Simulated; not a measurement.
# Amorphous C: valence band and core levels, part 3 of 6

Wanted: XPS lines and valence band of amorphous C, from a random start taken through short hot and cool dynamics.

DFT, PBE, plane-wave PAW, default files, scalar-relativistic.

So far. Step 3 (Dynamics at 1925 K): Beyond half the shortest lattice vector, 3.1 Å, g(r) counts periodic images.

**4. Dynamics at 300 K**

A short run with the thermostat set to 300 K, starting from rest and too brief to equilibrate, lets it settle further; the cutoff and mesh are cut down, since only a plausible structure is wanted.

The input, input.yaml:

```yaml
crystal:
  lattice:
    - [6.1281413518, 0.0, 0.0]
    - [0.0, 6.1281413518, 0.0]
    - [0.0, 0.0, 6.1281413518]
  atoms:
    - { symbol: C, position: [0.6089558468, 1.0821956453, 0.0093830361] }
    - { symbol: C, position: [1.0243296131, 0.6057466048, 0.2111887955] }
    - { symbol: C, position: [0.3319869329, 0.9626868905, 0.3180554091] }
    - { symbol: C, position: [0.4404291963, 0.9302662603, 0.1234921669] }
    - { symbol: C, position: [0.8039752025, 0.4822979001, -0.0409762791] }
    - { symbol: C, position: [0.3141897023, 0.2555866658, 0.5954072497] }
    - { symbol: C, position: [0.3795908366, 0.6166165318, 0.7880591714] }
    - { symbol: C, position: [0.4609543687, 0.381386588, 0.7335612264] }
    - { symbol: C, position: [0.6440610593, 0.0407552887, 0.5514862435] }
    - { symbol: C, position: [0.9522670033, 0.8290010434, 0.7016730286] }
    - { symbol: C, position: [0.2176800909, 0.6917389779, 0.3892123064] }
    - { symbol: C, position: [0.1756731372, 0.6775271171, 0.6560716193] }
    - { symbol: C, position: [0.7082807229, 0.0772713422, 0.7663459606] }
    - { symbol: C, position: [0.6137345193, 0.5591899776, 0.6105740585] }
    - { symbol: C, position: [1.0195919522, 1.130750978, 0.3945455926] }
    - { symbol: C, position: [0.4300615522, 0.1139474144, 0.4641949598] }
    - { symbol: C, position: [0.8496021633, 1.0083893511, 0.0808941255] }
    - { symbol: C, position: [0.9218059801, 0.0220779721, 0.8233036669] }
    - { symbol: C, position: [0.4230724401, 0.567931083, 0.2882802261] }
    - { symbol: C, position: [0.9830393136, 0.3940020502, 0.0992413082] }
    - { symbol: C, position: [0.8448379662, 0.8044178516, 0.2287469002] }
    - { symbol: C, position: [0.4786077872, 0.700916351, 0.0648142562] }
    - { symbol: C, position: [0.6915957461, 0.6289259181, 0.1208547055] }
    - { symbol: C, position: [0.8718420045, 0.924807739, 0.4693905187] }
    - { symbol: C, position: [0.6005894572, 0.5138219814, 0.3819604693] }
    - { symbol: C, position: [0.8404632323, 0.5901590936, -0.2630025022] }
    - { symbol: C, position: [0.605137339, 0.2796431119, -0.109163068] }
    - { symbol: C, position: [1.0207888498, 0.4695791483, 0.6238835936] }
    - { symbol: C, position: [0.9659249847, 0.1687310726, 0.1985117101] }
    - { symbol: C, position: [1.1085793995, 0.2856490065, 0.5306605477] }
kpoints:
  mp_grid: { grid: [1, 1, 1] }
scf:
  occupations: { method: fermi_dirac, width: 0.1 }
  n_extra_bands: 21
hamiltonian:
  xc: pbe
  pseudopotentials: { kind: paw }
output:
  forces: true
basis:
  ecutwfc: 320
md:
  timestep: 1.5
  n_steps: 80
  ensemble: nvt_langevin
  temperature: 300
  seed: 0
```

On the command line:

```sh
dft run input.yaml --threads 8 --pin off --max-ram 40960MiB --backend cuda --events-out ev --progress --plain --runs-dir out
```

Numbers of over 12 decimals in the logs are rounded to 6 here.

What it wrote:

```text
[...]
Crystal: 30 atoms, lattice volume = 230.137 Å³
Basis set: ecut = 320 eV, 2945 PW (Γ), exchange–correlation on 72×72×72 points (8 copies of the dense FFT grid, shifted against one another)
Bands: 81, of which v1, the nominal top of the filled ones, is band 60 counted from 1 (59 counted from 0)
Symmetry: 1 space group operations
k-points: 1
[...]
SCF iter   1: F=—  HF=-7493.096503 eV  |F-HF|=—  |Δ(HF+E_count)|=         —  Δρ=1.98e-2  dr2=1.18e0  ethr=1.77e-3  ⟨swp⟩=6.0  Hψ=352  notcnv=0  defer=6
[...]
SCF iter   2: F=—  HF=-7492.941414 eV  |F-HF|=—  |Δ(HF+E_count)|=   1.55e-1  Δρ=9.33e-3  dr2=2.27e-1  ethr=9.87e-4  ⟨swp⟩=2.0  Hψ=138  notcnv=0  defer=12
[...]
SCF iter  14: F=-7492.892473 eV  HF=-7492.892473 eV  |F-HF|=6.69e-9  |Δ(HF+E_count)|=   2.74e-9  Δρ=2.01e-6  dr2=1.06e-8  ethr=2.50e-11  ⟨swp⟩=4.0  Hψ=249  notcnv=0
SCF 1 converged in 14 iterations: F = -7492.892473 eV  dr2 = 1.06e-8
[...]
md step     0: t =     0.00 fs  T =     0.0 K  F+E_penalty+E_count = -7492.89247325 eV  E_kin = 0.000000 eV  (14 SCF iters)
[...]
SCF 2 converged in 11 iterations: F = -7493.353037 eV  dr2 = 1.16e-8
[...]
md step     1: t =     1.50 fs  T =   123.8 K  F+E_penalty+E_count = -7493.35303731 eV  E_kin = 0.479982 eV  (11 SCF iters)
[...]
SCF 3 converged in 12 iterations: F = -7494.538411 eV  dr2 = 2.59e-8
[...]
md step     2: t =     3.00 fs  T =   424.0 K  F+E_penalty+E_count = -7494.53841123 eV  E_kin = 1.644206 eV  (12 SCF iters)
[... from here on, the SCF cycles and remarks between the steps are left out ...]
md step     3: t =     4.50 fs  T =   728.2 K  F+E_penalty+E_count = -7495.99841876 eV  E_kin = 2.823936 eV  (13 SCF iters)
md step     5: t =     7.50 fs  T =  1288.9 K  F+E_penalty+E_count = -7498.34586162 eV  E_kin = 4.997966 eV  (9 SCF iters)
md step     7: t =    10.50 fs  T =  1435.8 K  F+E_penalty+E_count = -7499.03381534 eV  E_kin = 5.567814 eV  (9 SCF iters)
md step     9: t =    13.50 fs  T =  1308.4 K  F+E_penalty+E_count = -7498.80422795 eV  E_kin = 5.073775 eV  (8 SCF iters)
md step    11: t =    16.50 fs  T =  1226.5 K  F+E_penalty+E_count = -7498.66829159 eV  E_kin = 4.756203 eV  (7 SCF iters)
md step    13: t =    19.50 fs  T =  1096.0 K  F+E_penalty+E_count = -7498.35130545 eV  E_kin = 4.250206 eV  (7 SCF iters)
md step    15: t =    22.50 fs  T =  1001.3 K  F+E_penalty+E_count = -7498.14516155 eV  E_kin = 3.882864 eV  (6 SCF iters)
md step    17: t =    25.50 fs  T =   929.2 K  F+E_penalty+E_count = -7498.09439169 eV  E_kin = 3.603351 eV  (6 SCF iters)
md step    19: t =    28.50 fs  T =   821.5 K  F+E_penalty+E_count = -7497.88651995 eV  E_kin = 3.185533 eV  (6 SCF iters)
md step    21: t =    31.50 fs  T =   732.8 K  F+E_penalty+E_count = -7497.83597952 eV  E_kin = 2.841776 eV  (6 SCF iters)
md step    23: t =    34.50 fs  T =   830.4 K  F+E_penalty+E_count = -7498.43543977 eV  E_kin = 3.220300 eV  (6 SCF iters)
md step    25: t =    37.50 fs  T =   946.1 K  F+E_penalty+E_count = -7498.83964762 eV  E_kin = 3.668819 eV  (6 SCF iters)
md step    27: t =    40.50 fs  T =   782.7 K  F+E_penalty+E_count = -7498.33547810 eV  E_kin = 3.035219 eV  (7 SCF iters)
md step    29: t =    43.50 fs  T =   682.1 K  F+E_penalty+E_count = -7498.06873753 eV  E_kin = 2.644857 eV  (6 SCF iters)
md step    31: t =    46.50 fs  T =   813.7 K  F+E_penalty+E_count = -7498.77607243 eV  E_kin = 3.155464 eV  (8 SCF iters)
md step    33: t =    49.50 fs  T =   928.3 K  F+E_penalty+E_count = -7499.23557116 eV  E_kin = 3.599792 eV  (8 SCF iters)
md step    34: t =    51.00 fs  T =   883.6 K  F+E_penalty+E_count = -7499.10550867 eV  E_kin = 3.426245 eV  (7 SCF iters)
md step    35: t =    52.50 fs  T =   801.3 K  F+E_penalty+E_count = -7498.82653683 eV  E_kin = 3.107132 eV  (8 SCF iters)
md step    36: t =    54.00 fs  T =   719.8 K  F+E_penalty+E_count = -7498.55207656 eV  E_kin = 2.791081 eV  (8 SCF iters)
md step    37: t =    55.50 fs  T =   656.6 K  F+E_penalty+E_count = -7498.37493686 eV  E_kin = 2.546238 eV  (7 SCF iters)
md step    38: t =    57.00 fs  T =   643.8 K  F+E_penalty+E_count = -7498.31708066 eV  E_kin = 2.496617 eV  (7 SCF iters)
md step    39: t =    58.50 fs  T =   633.1 K  F+E_penalty+E_count = -7498.35143719 eV  E_kin = 2.455093 eV  (6 SCF iters)
md step    40: t =    60.00 fs  T =   644.4 K  F+E_penalty+E_count = -7498.43260274 eV  E_kin = 2.498918 eV  (10 SCF iters)
md step    41: t =    61.50 fs  T =   657.3 K  F+E_penalty+E_count = -7498.54336962 eV  E_kin = 2.548706 eV  (7 SCF iters)
md step    42: t =    63.00 fs  T =   710.9 K  F+E_penalty+E_count = -7498.72215995 eV  E_kin = 2.756918 eV  (7 SCF iters)
md step    43: t =    64.50 fs  T =   734.8 K  F+E_penalty+E_count = -7498.96909408 eV  E_kin = 2.849558 eV  (7 SCF iters)
md step    44: t =    66.00 fs  T =   766.4 K  F+E_penalty+E_count = -7499.21570155 eV  E_kin = 2.971956 eV  (7 SCF iters)
md step    45: t =    67.50 fs  T =   798.9 K  F+E_penalty+E_count = -7499.39044949 eV  E_kin = 3.097927 eV  (7 SCF iters)
md step    46: t =    69.00 fs  T =   816.0 K  F+E_penalty+E_count = -7499.44628088 eV  E_kin = 3.164093 eV  (7 SCF iters)
md step    47: t =    70.50 fs  T =   773.3 K  F+E_penalty+E_count = -7499.41139549 eV  E_kin = 2.998876 eV  (6 SCF iters)
md step    48: t =    72.00 fs  T =   750.9 K  F+E_penalty+E_count = -7499.33625965 eV  E_kin = 2.911707 eV  (7 SCF iters)
md step    49: t =    73.50 fs  T =   720.4 K  F+E_penalty+E_count = -7499.23662126 eV  E_kin = 2.793643 eV  (7 SCF iters)
md step    50: t =    75.00 fs  T =   666.2 K  F+E_penalty+E_count = -7499.14137081 eV  E_kin = 2.583350 eV  (9 SCF iters)
md step    51: t =    76.50 fs  T =   643.2 K  F+E_penalty+E_count = -7499.08715092 eV  E_kin = 2.494068 eV  (7 SCF iters)
md step    52: t =    78.00 fs  T =   648.2 K  F+E_penalty+E_count = -7499.09950111 eV  E_kin = 2.513493 eV  (7 SCF iters)
[...]
SCF iter   1: F=—  HF=-7499.167192 eV  |F-HF|=—  |Δ(HF+E_count)|=         —  Δρ=7.82e-4  dr2=1.60e-3  ethr=1.22e-5  ⟨swp⟩=5.0  Hψ=243  notcnv=0  defer=7
[...]
SCF iter   2: F=—  HF=-7499.167089 eV  |F-HF|=—  |Δ(HF+E_count)|=   1.03e-4  Δρ=3.69e-4  dr2=4.28e-4  ethr=1.33e-6  ⟨swp⟩=2.0  Hψ=140  notcnv=0  defer=7
[...]
SCF iter   7: F=-7499.167102 eV  HF=-7499.167102 eV  |F-HF|=7.14e-9  |Δ(HF+E_count)|=   2.99e-9  Δρ=1.94e-6  dr2=1.07e-8  ethr=2.50e-11  ⟨swp⟩=4.0  Hψ=243  notcnv=0
SCF 54 converged in 7 iterations: F = -7499.167102 eV  dr2 = 1.07e-8
[...]
md step    53: t =    79.50 fs  T =   660.7 K  F+E_penalty+E_count = -7499.16710217 eV  E_kin = 2.562157 eV  (7 SCF iters)
[...]
```

It took 10 s on 1 × NVIDIA GB200 with 8 threads of Arm Neoverse V2, shared host; peak memory 0.98 GiB.

The trajectory, sampled:

| time (fs) | T (K) | potential (meV/atom) |
| --- | --- | --- |
| 0.0 | 0 | 0.0 |
| 7.5 | 1289 | -181.8 |
| 16.5 | 1227 | -192.5 |
| 24.0 | 964 | -174.7 |
| 31.5 | 733 | -164.8 |
| 40.5 | 783 | -181.4 |
| 48.0 | 893 | -207.6 |
| 55.5 | 657 | -182.7 |
| 64.5 | 735 | -202.6 |
| 72.0 | 751 | -214.8 |
| 79.5 | 661 | -209.2 |
| 88.5 | 611 | -209.5 |
| 96.0 | 627 | -218.7 |
| 103.5 | 573 | -221.0 |
| 112.5 | 542 | -230.3 |
| 120.0 | 458 | -223.9 |

Mean square displacement at the end: C 0.038 Å².

Positions (Å) and forces (eV/Å) at 120.0 fs:

```xyz
30
Lattice="6.128 0.000 0.000 0.000 6.128 0.000 0.000 0.000 6.128" Properties=species:S:1:pos:R:3:forces:R:3 pbc="T T T"
C     3.797    6.603    0.099   -0.831    0.323   -0.340
C     6.257    3.881    1.482    2.073   -0.105    0.699
C     2.054    5.876    1.782   -0.908    0.320    1.219
C     2.717    5.726    0.478   -0.725    2.018    1.429
C     4.888    2.990   -0.210   -0.146   -0.909   -3.041
C     2.146    1.521    3.564   -1.126   -0.672   -0.591
C     2.532    3.870    4.700    0.224   -0.205   -0.008
C     2.961    2.428    4.411   -0.297    0.457    1.222
C     4.178    0.433    3.129    1.265   -1.311    0.018
C     5.915    4.985    4.171   -0.103    0.285   -1.615
C     1.381    4.473    2.296    2.421   -2.090   -1.115
C     1.225    4.173    3.831   -0.346   -0.206   -0.202
C     4.584    0.817    4.433    0.012    0.447   -0.583
C     3.829    3.451    3.717    0.572    0.752   -0.004
C     6.363    6.852    2.289    0.389    1.036   -1.658
C     2.805    0.496    2.841    0.330   -0.160   -0.797
C     5.272    6.166    0.297    0.012    2.859    3.364
C     5.446   -0.064    5.015    1.243   -1.952   -1.018
C     2.445    3.605    1.696   -0.078    1.788   -2.156
C     5.961    2.614    0.650    2.199    2.607    2.105
C     5.259    4.985    1.284    1.280   -1.337   -0.819
C     2.845    4.332    0.204    0.611   -2.260   -0.539
C     4.288    3.937    0.732   -4.238   -0.009    1.986
C     5.411    5.742    2.670   -2.291   -0.307    0.521
C     3.677    3.314    2.182   -0.632    1.848   -1.531
C     5.251    3.609   -1.768   -1.599   -0.886   -0.157
C     3.943    1.772   -0.766   -0.462    0.089    1.086
C     6.423    2.928    3.714   -0.544    0.865   -0.736
C     5.976    1.343    1.037    0.381   -5.287    1.422
C     6.912    1.675    3.247    1.314    2.002    1.840
```

From the last frames. Pair distribution g(r), C–C against r; read off at these points:

r (Å), pair distribution g(r), C–C and a bar:
```
     0.03       0.00 
     0.13       0.00 
     0.24       0.00 
     0.35       0.00 
     0.51       0.00 
     0.62       0.00 
     0.72       0.00 
     0.83       0.00 
     0.94       0.00 
     1.05       0.00 
     1.15       0.00 
     1.26       0.00 
     1.42       3.57 ##########################
     1.53       4.06 ##############################
     1.64       0.96 #######
     1.74       0.25 ##
     1.85       0.00 
     1.96       0.02 
     2.06       0.04 
     2.23       0.54 ####
     2.33       1.43 ###########
     2.39       1.50 ###########
     2.44       0.91 #######
     2.55       2.00 ###############
     2.65       1.37 ##########
     2.76       1.49 ###########
     2.87       0.80 ######
     3.03       1.07 ########
     3.14       0.92 #######
     3.24       0.73 #####
     3.35       0.88 ######
     3.46       0.66 #####
     3.57       1.22 #########
     3.67       1.02 ########
     3.78       1.13 ########
     3.89       1.55 ###########
     3.94       1.13 ########
     4.05       0.91 #######
     4.16       0.79 ######
     4.26       1.03 ########
```

Beyond half the shortest lattice vector, 3.1 Å, g(r) counts periodic images.

This step gave:

- free energy: -7499.6103 eV
- energy at zero smearing: -7499.6019 eV
- smearing term TS: 0.01675 eV
- Fermi energy: 8.748 eV
- gap by band count: 1.015 eV

(Part 3 of 6 ends here.)

[Logs are printed without paths, hosts, clocks, repeated set-up lines and the standing remarks that a program may print on its own settings, such as how far it seeks lower states.]

[Hosts, paths, dates, database ids (printed as entryN), source tags and the programs' standing remarks are cut or masked in the printed files.]

[Maps of the electrostatic potential energy from the program leave out the sawtooth potential of an applied field or a dipole correction, so their vacuum need not be flat; work functions include it.]
